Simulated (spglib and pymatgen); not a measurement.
The cell below is in an arbitrary setting: basis, origin, orientation and order of atoms are not standard.

```yaml
crystal:
  lattice:
    - [5.26236, -7.10347, -2.73445]
    - [1.20067, 2.23076, 1.78600]
    - [-6.93990, 2.04122, 2.11592]
  atoms:
    - { symbol: H, position: [0.02671, 0.27034, 0.22693] }
    - { symbol: H, position: [0.36004, 0.27034, 0.42273] }
    - { symbol: Mg, position: [0.36004, 0.27034, 0.82858] }
    - { symbol: Mg, position: [0.02671, 0.27034, 0.82108] }
    - { symbol: O, position: [0.69337, 0.27034, 0.32483] }
    - { symbol: O, position: [0.02671, 0.27034, 0.35542] }
    - { symbol: O, position: [0.36004, 0.27034, 0.29424] }
```

**Question.** What is the symmetry of this crystal? Give space group, standard cell and sites.

**Answer.** Trigonal, point group -3m, Pearson symbol hP7; the primitive cell holds 7 atoms. Sites, in one of the equivalent choices of origin:

Space group P-3m1 (No. 164); a = b = 3.100 Å, c = 7.537 Å, α = β = 90.00°, γ = 120.00°

| atom | site | symmetry | x | y | z |
|---|---|---|---|---|---|
| Mg | 2d | 3m. | 0.3333 | 0.6667 | 0.1629 |
| H | 2d | 3m. | 0.6667 | 0.3333 | 0.4312 |
| O | 2d | 3m. | 0.6667 | 0.3333 | 0.3027 |
| O | 1a | -3m. | 0.0000 | 0.0000 | 0.0000 |

The structure is the DFT-relaxed one (GGA, GGA+U or r2SCAN) of Materials Project entry mp-30244. (spglib and pymatgen; tolerance 0.01 Å.)
